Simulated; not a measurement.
Molecule: C$_{5}$H$_{11}$O (charge -1, singlet). It need not be the lowest isomer of its formula. Whether it binds its extra electron was not tested at this geometry. 
Geometry from a B3LYP-D3(BJ)/def2-TZVP optimisation:
```xyz
17

C     -1.9556     0.9123     0.8135
C     -0.8384    -0.0951     0.5307
C     -1.4168    -1.3477    -0.1331
C      0.3043     0.5136    -0.2892
C      1.6926    -0.2062    -0.1576
O      2.6577     0.3289    -0.8813
H     -2.3986     1.2682    -0.1228
H     -1.5702     1.7851     1.3464
H     -2.7609     0.4733     1.4161
H     -0.4128    -0.3989     1.4978
H     -2.1719    -1.8299     0.4991
H     -1.8944    -1.0876    -1.0843
H     -0.6275    -2.0698    -0.3434
H      0.0384     0.5355    -1.3540
H      0.4703     1.5545     0.0130
H      1.8722    -0.2180     0.9728
H      1.4772    -1.3054    -0.3760
```
Charge -1, spin multiplicity 1.

Total electronic energies in hartree. Correlated levels leave the core frozen unless marked. Spin-orbit coupling is left out. No relativistic terms. CBS marks a two-point X^-3 extrapolation of the correlation energy; Hartree-Fock from the larger set. [CCSD(T)-MP2]/basis is that difference in the basis named.

```tsv
level	program	energy (Eh)
HF/6-31G	unnamed code	-270.42285
HF/6-31G*	unnamed code	-270.53389
HF/aug-cc-pVDZ	unnamed code	-270.59033
PBE0/def2-TZVPD	unnamed code	-272.14274
BHLYP-D3(BJ)/def2-TZVPD	unnamed code + dftd3	-272.31082
BHLYP-D4/def2-TZVPD	unnamed code + dftd4	-272.30903
LC-wPBE-D3(BJ)/def2-TZVPD	unnamed code + dftd3	-272.31743
RI-MP2/aug-cc-pVQZ	unnamed code	-271.90135
RI-MP2/CBS(aug-cc-pVTZ,aug-cc-pVQZ)+[CCSD(T)-MP2]/aug-cc-pVTZ	unnamed code	-272.0468
```

Totals of different functionals don't rank their quality; only differences between species are comparable.
